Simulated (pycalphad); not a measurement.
Source of the numbers: pycalphad with the COST 507 light-alloy database (1999); pressure 1 atm. No gas phase is included, though pure Zn would boil below 1177 °C. The database dates from 1999; later assessments differ in places, in temperatures and in the compounds included. Diffusion is slow at the low end, where real alloys seldom reach equilibrium.

How does the equilibrium phase assembly of Al-79.26Zn (wt.%) change on cooling from 1177 °C to 77 °C?


```
T (°C)  phases above    phases below
------  ------------  --------------
486.3         liquid    fcc + liquid
400.6   fcc + liquid             fcc
293.9            fcc  fcc + hcp (Zn)
```
Changes were sought between steps of 25 K, so a narrower field can be missed.
